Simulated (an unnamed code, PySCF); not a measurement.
Isomers of C4H8: 1 is CC(=C)C, 2 is C1CCC1; one conformer of each (the lowest of an xTB search), B3LYP-D3(BJ)/def2-TZVP minima.
Isomer 1 (charge 0, multiplicity 1):
| atom | x (Å) | y (Å) | z (Å) |
|---|---|---|---|
| C | 0.9348 | -1.1360 | -0.4810 |
| C | 0.1315 | -0.1598 | -0.0676 |
| C | -1.3636 | -0.2539 | -0.1746 |
| C | 0.6595 | 1.1096 | 0.5369 |
| H | 0.5420 | -2.0472 | -0.9152 |
| H | 2.0118 | -1.0564 | -0.3989 |
| H | -1.6791 | -1.1978 | -0.6181 |
| H | -1.8296 | -0.1630 | 0.8114 |
| H | -1.7611 | 0.5637 | -0.7838 |
| H | 0.2707 | 1.2475 | 1.5505 |
| H | 1.7481 | 1.1139 | 0.5828 |
| H | 0.3351 | 1.9795 | -0.0424 |
Isomer 2 (charge 0, multiplicity 1):
```xyz
12

C     -1.07602    -0.14974    -0.06876
C      0.17872    -0.99709    -0.39834
C      1.04154     0.08001     0.30619
C     -0.14424     1.06682     0.16091
H     -1.84606    -0.06256    -0.83519
H     -1.54633    -0.47512     0.86042
H      0.37191    -1.02595    -1.47180
H      0.22057    -2.01502    -0.01098
H      1.98998     0.35364    -0.15595
H      1.22520    -0.17439     1.35118
H     -0.36449     1.72393     1.00214
H     -0.05078     1.67546    -0.73981
```

No zero-point or thermal terms.

Programs: unnamed code; PySCF for the dispersion terms. Each number belongs to the level named beside it.

**Question.** One of these levels gives 7.95 kcal/mol for the electronic energy of isomer 2 less that of isomer 1. Name it.
A. B3LYP-D4/def2-TZVPP
B. PBE-D4/def2-TZVPP
C. wB97X-V/def2-TZVPP

**Answer.** B, PBE-D4/def2-TZVPP. The others give 11.70 (B3LYP-D4/def2-TZVPP), 5.90 (wB97X-V/def2-TZVPP)
